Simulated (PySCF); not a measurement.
Ligand exchange on a metal centre used in film growth or etching (Nb F-OH). All species are isolated molecules in the gas phase. One relaxed conformer stands for each flexible species; it need not be the lowest.

The LUMO from two functionals at the same geometries (r2SCAN-D4/def2-SVP), both in PySCF: PBE-D3(BJ)/def2-TZVP and B3LYP-D3(BJ)/def2-TZVP. B3LYP has the VWN-RPA correlation part, as in Gaussian. 

| species | PBE-D3(BJ)/def2-TZVP (eV) | B3LYP-D3(BJ)/def2-TZVP (eV) |
|---|---|---|
| 0 of 5 F replaced by OH ([Nb(F)5]) | -4.20 | -3.80 |
| 1 of 5 F replaced by OH ([Nb(F)4(OH)]) | -3.54 | -3.11 |
| 2 of 5 F replaced by OH ([Nb(F)3(OH)2]) | -3.27 | -2.80 |
| 3 of 5 F replaced by OH ([Nb(F)2(OH)3]) | -2.67 | -2.20 |
| 4 of 5 F replaced by OH | -2.63 | -2.10 |
| 5 of 5 F replaced by OH | -2.41 | -1.88 |

Over these rows, drawn at random from the members with no instability flagged (it was tested for open shells, ions and some series alone), PBE minus B3LYP-D3(BJ): mean -0.47 eV, from -0.53 eV to -0.39 eV.
